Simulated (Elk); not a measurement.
Elk run on CaO (I4mm, 2 atoms in the cell): self-consistent single point.

Method of the run: PBE, all-electron FP-LAPW, Elk's shipped species files, APW+lo basis with extra local orbitals run with Elk.

```xyz
2
Lattice="0.0000 2.4122 2.4122 2.4122 0.0000 2.4122 2.4122 2.4122 0.0000" Properties=species:S:1:pos:R:3 pbc="T T T"
Ca     0.0000     0.0000     0.0500
O      2.4122     2.4122     2.4122
```

Reference input (self-consistent single point, DFT, PBE, all-electron FP-LAPW, Elk's shipped species files, APW+lo basis with extra local orbitals): xctype = 20; rgkmax = 8; swidth = 0.000734986 Ha; ngridk = 4 4 4; gmaxvr = 14 1/bohr; nxlo = 2; lorbcnd = true; lmaxi = 3; maxscl = 100. This run's input differs from it in these lines:

```diff
@@ -50,2 +50,5 @@
 
+vkloff
+  0.5 0.5 0.5
 
+
```

The program printed (abridged):

```
│ Self-consistent loop started │
│ Loop number : 1 │
 total energy                :     -760.750317129
│ Loop number : 2 │
 total energy                :     -760.673960945
RMS change in Kohn-Sham potential (target) :    1.180823956     (  0.1000000000E-05)
Absolute change in total energy (target)   :   0.7635618384E-01 (  0.1000000000E-03)
│ Loop number : 3 │
 total energy                :     -760.608440638
RMS change in Kohn-Sham potential (target) :    1.155276368     (  0.1000000000E-05)
Absolute change in total energy (target)   :   0.8460935373E-01 (  0.1000000000E-03)
│ Loop number : 4 │
   [... lines left out ...]
Absolute change in total energy (target)   :   0.7809600631E-03 (  0.1000000000E-03)
│ Loop number : 14 │
 total energy                :     -755.868013993
RMS change in Kohn-Sham potential (target) :   0.2035559507E-05 (  0.1000000000E-05)
Absolute change in total energy (target)   :   0.2384990773E-03 (  0.1000000000E-03)
│ Loop number : 15 │
 total energy                :     -755.867996550
RMS change in Kohn-Sham potential (target) :   0.6693518347E-06 (  0.1000000000E-05)
Absolute change in total energy (target)   :   0.7706750455E-04 (  0.1000000000E-03)
Convergence targets achieved

│ Loop number : 16 │

Energies :
 Fermi                       :     0.162306125052
 total energy                :     -755.867994242

Density of states at Fermi energy :   0.1360573179E-06
 (states/Hartree/unit cell)

Estimated indirect band gap :   0.1606655839
 from k-point      1 to k-point     35
Estimated direct band gap   :   0.1714423174
 at k-point      8

Charges :
 core                        :    12.00000000
 valence                     :    16.00000000
 interstitial                :    2.030018813
 muffin-tins (core leakage)
  species :    1 (Ca)
   atom    1                 :    18.28113365     (  0.1966562024E-07)
  species :    2 (O)
   atom    1                 :    7.688847536     (  0.8441241928E-08)
 total in muffin-tins        :    25.96998119
 total calculated charge     :    28.01681924
 total charge                :    28.00000000
 error                       :   0.1681924012E-01

│ Self-consistent loop stopped │
```

The run converged in 16 iterations. The count includes the last loop, which Elk runs after its targets are met. Against the reference run the free energy falls by 2.1 meV/atom and the gap on the mesh goes from 3.674 to 4.372 eV.

The starting cell has typed, rounded lattice constants, without a prior relaxation at this level. Its lattice was rescaled by up to half a per cent. One atom was moved a little off its site on purpose. Values depend on the basis (sphere radii, cutoffs, local orbitals), which need not be converged. Another mesh or the band path of this cell gives a smaller gap, so this value is not converged in the mesh.
